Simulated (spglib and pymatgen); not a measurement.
NdScSi: tetragonal, a = 4.2883 Å, b = 4.2883 Å, c = 15.8771 Å, α = 90.00°, β = 90.00°, γ = 90.00°.

Problem. Give the spacings of the planes (100) and (3 -1 0) and the angle between them.

Solution. d(100) = 4.288 Å, d(3 -1 0) = 1.356 Å, angle between normals 18.4°; both lie in the zone [0 0 -1].

Problem. Give the spacings of the planes (230) and (3 1 -1) and the angle between them.

Solution. d(230) = 1.189 Å, d(3 1 -1) = 1.351 Å, angle between normals 38.1°; both lie in the zone [-3 2 -7].

Problem. Compute d for (2 -1 -1) and (013) and their interplanar angle.

Solution. d(2 -1 -1) = 1.904 Å, d(013) = 3.332 Å, angle between normals 114.9°; both lie in the zone [-1 -3 1].

Coordinates from mp-1077558 of the Materials Project (computed, not measured). (spglib and pymatgen; tolerance 0.01 Å.)
